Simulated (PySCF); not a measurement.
Gas-phase reaction: C4H6 (butadiene) + O = 2 C2H2 (acetylene) + H2O

Method: PySCF energies plus ideal-gas RRHO corrections (1 bar). Table values come from the NASA 1993 polynomials. † marks an energy on the PBE0/def2-TZVP geometry and frequencies; other levels use their own. CCSD(T) freezes the core. Open shells (unrestricted): O (multiplicity 3, electronic degeneracy 9); the rest are closed-shell singlets. Spin-orbit splitting is ignored; it lowers the true energy and changes the entropy of O. CCSD(T) isn't extrapolated to the basis-set limit; its ΔH°(298 K) is -63.6 kJ in def2-SVP and -120.8 kJ in def2-TZVPP. The harmonic model lacks anharmonicity and excited electronic states, which grow with temperature; levels with a mode under 35 cm⁻¹ are left out. Internal rotation in C4H6 (butadiene) is treated as a harmonic vibration of one conformer, which makes the entropy rough.

ΔH° and ΔS° at 298 K: table -145 kJ, 151 J/K; BLYP/def2-TZVP† -152 kJ, 151 J/K; CCSD(T)/def2-SVP† -64 kJ, 151 J/K; PBE/def2-SVP -79 kJ, 151 J/K; PBE/def2-TZVP† -122 kJ, 151 J/K; PBE0/def2-QZVP† -90 kJ, 151 J/K.

Q: With the heat capacities included, give log10 K at 500, 600, 800, 1400, 1800 K for each.

A: 
```csv
T (K),table,BLYP/def2-TZVP†,CCSD(T)/def2-SVP†,PBE/def2-SVP,PBE/def2-TZVP†,PBE0/def2-QZVP†
500,23.1,23.9,14.6,16.2,20.7,17.4
600,20.6,21.3,13.6,14.9,18.7,15.9
800,17.5,18.1,12.3,13.3,16.1,14.0
1400,13.3,13.8,10.5,11.0,12.7,11.5
1800,12.0,12.5,9.9,10.3,11.6,10.7
```
Ten kJ in ΔG° is worth 1.04 decades in K at 500 K and 0.29 at 1800 K. Holding ΔH° and ΔS° at their 298 K values would give 12.1 (table), 12.3 (BLYP/def2-TZVP†), 9.7 (CCSD(T)/def2-SVP†) at 1800 K.
